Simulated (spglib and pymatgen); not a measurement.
# Rb₂MnF₄: one structure

An unreduced description of a crystal follows.

```
Rb2MnF4
1.0
   -3.56020     3.99859    -2.65913
   -2.56596     3.07810     1.34481
    3.45717     6.48302    -1.59928
F Mn Rb
4 1 2
Direct
  0.81133   0.86442   0.59335
  0.65858   0.36442   0.89885
  0.15858   0.36442   0.89885
  0.50583   0.86442   0.20435
  0.65858   0.86442   0.89885
  0.30489   0.86442   0.60623
  0.01227   0.86442   0.19147
```

Q: What is the symmetry of this crystal? Give space group, standard cell and sites.

A: Tetragonal, point group 4/mmm, Pearson symbol tI14; the primitive cell holds 7 atoms. Sites, in one of the equivalent choices of origin:

Space group I4/mmm (No. 139); a = b = 4.227 Å, c = 13.799 Å, α = β = γ = 90.00°

```
atom  site  symmetry       x       y       z
----  ----  --------  ------  ------  ------
Rb      4e       4mm  0.0000  0.0000  0.3537
Mn      2a     4/mmm  0.0000  0.0000  0.0000
F       4e       4mm  0.0000  0.0000  0.1527
F       4c      mmm.  0.0000  0.5000  0.0000
```

Coordinates from mp-1206523 of the Materials Project (computed, not measured). Analysis: spglib and pymatgen, 0.01 Å.
